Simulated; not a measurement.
Level of theory: PBE-D3(BJ) (plane waves to 420 eV, PAW). Barriers come from a climbing-image nudged elastic band between relaxed ends, or a saddle search from its top (force threshold 0.05 eV/Å), without zero-point or thermal terms. Cells are small and meshes coarse, so shifts of a tenth of an eV or more with better settings are possible. Spin is allowed only where an open shell was expected (on metallic slabs mostly not); no spin-orbit coupling or Hubbard U; saddle order mostly unchecked; each end was relaxed from one prepared geometry.

Reference case. Substrate model: Si(100) 2x1 dimer surface, one row of 4 dimers, 5 layers, bottom layer H-capped and fixed, every top atom capped by H; cell 7.7 x 15.3 Å; two neighbouring H replaced by SH; the lower dihydride is canted and the layers over it are shifted sideways by a few tenths of an Å, alike in all states. The reaction: the surface fragment of SiF4 exchanges a second ligand with a neighbouring S-H group, starting from the surface left by an earlier step (SiF4 exchanges a ligand with a surface S-H group and HF forms), after HF has left. Result: barrier 2.09 eV, reaction energy +0.67 eV.

Problem. Now the reagent changes on the same surface: the surface fragment of GeH4 exchanges a second ligand with a neighbouring S-H group, starting from the surface left by an earlier step (GeH4 exchanges a ligand with a surface S-H group and H2 forms), after H2 has left. How do the barrier and the reaction energy move against the reference?

Solution. The barrier shrinks by 0.65 eV and the reaction energy shrinks by 1.03 eV: barrier 1.44 eV, reaction energy -0.36 eV.

Problem. Now the reagent changes on the same surface: the surface fragment of SnMe4 exchanges a second ligand with a neighbouring S-H group, starting from the surface left by an earlier step (SnMe4 exchanges a ligand with a surface S-H group and alkane forms), after CH4 has left. How do the barrier and the reaction energy move against the reference?

Solution. The barrier drops by 0.41 eV and the reaction energy falls by 1.72 eV: barrier 1.68 eV, reaction energy -1.05 eV.

Here SnMe4 is tetramethyltin.
